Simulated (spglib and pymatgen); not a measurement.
## CsLu₂Cu₃Se₅ in Cmcm

Space group Cmcm (No. 63); a = 4.0639 Å, b = 14.5547 Å, c = 17.0825 Å, α = 90.00°, β = 90.00°, γ = 90.00°

```
atom  site  symmetry       x       y       z
----  ----  --------  ------  ------  ------
Cs      4c       m2m  0.0000  0.0610  0.7500
Lu      8f       m..  0.0000  0.1932  0.0922
Cu      4c       m2m  0.0000  0.6556  0.2500
Cu      8f       m..  0.0000  0.4191  0.0328
Se      4c       m2m  0.0000  0.2381  0.2500
Se      8f       m..  0.0000  0.1701  0.5685
Se      8f       m..  0.0000  0.5643  0.1123
```

Question: Decompose the zone-centre vibrations into irreducible representations and say which are IR or Raman active.

Answer: Point group mmm, 22 atoms in the primitive cell, 66 modes. Γ = 11Ag + 7B1g + 4B2g + 11B3g + 4Au + 11B1u + 11B2u + 7B3u. Acoustic: B1u + B2u + B3u. IR active: 10B1u + 10B2u + 6B3u. Raman active: 11Ag + 7B1g + 4B2g + 11B3g. Silent: 4Au. (Labels as in phonopy's character tables, standard setting.)

Coordinates from mp-581696 of the Materials Project (computed, not measured). Worked out with spglib and pymatgen to 0.01 Å.
